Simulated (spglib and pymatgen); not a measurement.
Space group Fm-3m (No. 225); a = 11.4996 Å, b = 11.4996 Å, c = 11.4996 Å, α = 90.00°, β = 90.00°, γ = 90.00°

| atom | site | symmetry | x | y | z |
|---|---|---|---|---|---|
| Cs | 8c | -43m | 0.2500 | 0.2500 | 0.2500 |
| Y | 4a | m-3m | 0.0000 | 0.0000 | 0.0000 |
| Tl | 4b | m-3m | 0.5000 | 0.5000 | 0.5000 |
| Cl | 24e | 4m.m | 0.0000 | 0.0000 | 0.2301 |

### Question
What layers does a cut along (211) meet, and what is the surface unit cell?

### Answer
Surface mesh 8.131 Å × 19.918 Å, angle 90.0°, area 161.96 Å². The stacking repeats (up to a lateral shift) every 2.347 Å. Layers (atoms within 0.1 Å grouped), per mesh:

| layer | height (Å) | atoms | formal charge | gap to next (Å) |
|---|---|---|---|---|
| 1 | 0.00 | Cl2 | -2 | 0.19 |
| 2 | 0.19 | Cl2 | -2 | 0.89 |
| 3 | 1.08 | Cl | -1 | 0.19 |
| 4 | 1.27 | Cs2 Tl Y | +6 | 0.19 |
| 5 | 1.45 | Cl | -1 | 0.89 |

With formal charges Cs +1, Y +3, Tl +1, Cl -1: the layers are charged, but a repeat unit that starts at layer 2 has no dipole, Tasker type II (non-polar for that cut).

The structure is the DFT-relaxed one (GGA, GGA+U or r2SCAN) of Materials Project entry mp-1112103. By spglib and pymatgen, symprec 0.01 Å.
